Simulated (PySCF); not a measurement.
Gas-phase reaction: Ge(OH)4 + GeH4 → 2 GeH2 + 4 OH

Method: PySCF energies (xtb for GFN2) plus ideal-gas RRHO corrections (1 bar). † marks an energy on the PBE0/def2-TZVP geometry and frequencies; other levels use their own. Open shells (unrestricted): OH (multiplicity 2); the rest are closed-shell singlets. GFN2 has no spin-polarisation term. Spin-orbit splitting is ignored; it lowers the true energy and changes the entropy of OH. Ge: all electrons, no relativistic terms. Ge(OH)4, GeH2: computed as isolated molecules; such fragments, hydroxides, amides, oligomers or adducts are transient or little studied in the gas.

M06-2X/def2-TZVP† gives ΔH°(298 K) = 1628 kJ.

Question: What do BLYP/def2-TZVP†, GFN2-xTB, PBE/def2-SVP give?

Answer: BLYP/def2-TZVP†: 1459 kJ; GFN2-xTB: 1847 kJ; PBE/def2-SVP: 1601 kJ. For scale, ΔH°(298 K) is 1628 kJ at this level, 1558 kJ at ωB97M-V/def2-TZVP†, and runs from 1053 to 1884 kJ over the 20 levels computed.
